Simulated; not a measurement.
**Point-defect migration in silicon**

Some mobile defects of silicon. These are PBE, PAW (plane waves to 420 eV) values and carry that method's errors.

Barriers are those of the lowest checked hop between equivalent sites, from the lowest site run (climbing-image NEB, static, fixed cells, no finite-size terms; on the finer meshes named, energies are single points at the band's geometries). One hop need not carry long-range diffusion, and untried routes could be lower. Saddle orders were checked for a part of the study's bands only and are not shown. Charge states are imposed.

```json
[
 {"Defect": "interstitial C, charge 0", "Route": "C moves farthest", "Hop (Å)": "1.43", "Direction in the unit cell": "(0.05, -0.25, 0.05)", "Neighbours at the saddle": "2 Si at 1.87, Si at 2.04, Si at 2.07 Å", "Cell": "216 sites, 2×2×2 shifted", "Barrier (eV)": "?"},
 {"Defect": "interstitial P, charge +1", "Route": "P moves farthest", "Hop (Å)": "1.93", "Direction in the unit cell": "(-0.25, 0.00, -0.25)", "Neighbours at the saddle": "Si at 2.16, 2 Si at 2.30 Å", "Cell": "64 sites, 3×3×3 shifted", "Barrier (eV)": "0.73"},
 {"Defect": "interstitial Li, charge +1", "Route": "Li moves farthest", "Hop (Å)": "2.37", "Direction in the unit cell": "(0.25, -0.25, -0.25)", "Neighbours at the saddle": "6 Si at 2.37 Å", "Cell": "216 sites, 2×2×2 shifted", "Barrier (eV)": "0.59"},
 {"Defect": "interstitial Cu, charge +1", "Route": "Cu moves farthest", "Hop (Å)": "2.35", "Direction in the unit cell": "(-0.25, 0.25, -0.25)", "Neighbours at the saddle": "6 Si at 2.37 Å", "Cell": "216 sites, 2×2×2 shifted", "Barrier (eV)": "0.11"}
]
```

### Question
What belongs in the gaps?

### Answer

- interstitial C, charge 0, Barrier (eV): 0.55
